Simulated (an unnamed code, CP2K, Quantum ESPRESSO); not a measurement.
**LaIn (Cm, 2 atoms in the cell) computed with different codes at matched settings**

Self-consistent single point.

```
CELL_PARAMETERS angstrom
      3.95408     0.00000     0.00000
      0.00000     3.95408     0.00000
      0.00000     0.00000     3.95408
ATOMIC_POSITIONS crystal
  La 0.50280 0.49724 0.50460
  In 0.99720 0.00276 0.99540
```

Shared settings, as the unnamed code writes them: kpoints.mp_grid.grid = 6 6 6; scf.occupations.method = fermi_dirac; scf.occupations.width = 0.1 eV. Potentials and cutoffs stand in the table.

```
code                                                                                             model  pressure (GPa)  largest force (eV/Å)       cutoff
----------------  ------------------------------------------------------------------------------------  --------------  --------------------  -----------
CP2K              LDA (Pade form), GPW, DZVP-MOLOPT-SR-GTH basis, GTH-PADE potentials (GTH_POTENTIALS)           -3.17                 0.088  grid 500 Ry
Quantum ESPRESSO                                   LDA (PZ), GBRV 1.5 ultrasoft (LDA) pseudopotentials           -4.18                 0.086        40 Ry
unnamed                                                    LDA (PW92), default PAW files made with PBE           -3.72                 0.087      default
```

The spread over the programs that give each value: pressure within 1.01 GPa; largest force within 0.002 eV/Å.

CP2K uses small atom-centred bases, whose incompleteness enters pressures, forces and empty levels differently from a plane-wave cutoff. The unnamed code's pressure is given at a fixed set of plane waves, as the other plane-wave codes print theirs. The same LDA comes in different parametrisations, which differ slightly.

The starting cell comes from a database of computed structures (which also holds hypothetical and non-ambient phases and stackings), without a prior relaxation at this level. Its atoms were displaced at random from the sites of space group no. 221.

Keys are those of the unnamed code.
